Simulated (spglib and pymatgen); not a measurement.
```xyz
11
Lattice="3.1848 -5.2506 0.0000 3.1848 5.2506 0.0000 0.0000 0.0000 3.7911" Properties=species:S:1:pos:R:3 pbc="T T T"
W      3.1848    -1.9342     0.0000
W      3.1848     1.9342     0.0000
W      0.0000     0.0000     0.0000
O      1.1846    -1.5888     0.0000
O      5.1850     1.5888     0.0000
O      1.1846     1.5888     0.0000
O      5.1850    -1.5888     0.0000
O      3.1848     0.0000     0.0000
O      0.0000     0.0000     1.8956
O      3.1848     1.9866     1.8956
O      3.1848    -1.9866     1.8956
```

Task: What is the symmetry of this crystal? Give space group, standard cell and sites.

Result: Orthorhombic, point group mmm, Pearson symbol oS22; the primitive cell holds 11 atoms. Sites, in one of the equivalent choices of origin:

Space group Cmmm (No. 65); a = 6.370 Å, b = 10.501 Å, c = 3.791 Å, α = β = γ = 90.00°

| atom | site | symmetry | x | y | z |
|---|---|---|---|---|---|
| W | 4i | m2m | 0.0000 | 0.3158 | 0.0000 |
| W | 2a | mmm | 0.0000 | 0.0000 | 0.0000 |
| O | 8p | ..m | 0.1860 | 0.1513 | 0.0000 |
| O | 2b | mmm | 0.0000 | 0.5000 | 0.0000 |
| O | 2d | mmm | 0.5000 | 0.5000 | 0.5000 |
| O | 4j | m2m | 0.5000 | 0.1892 | 0.5000 |

The structure is the DFT-relaxed one (GGA, GGA+U or r2SCAN) of Materials Project entry mp-19066. By spglib and pymatgen, symprec 0.01 Å.
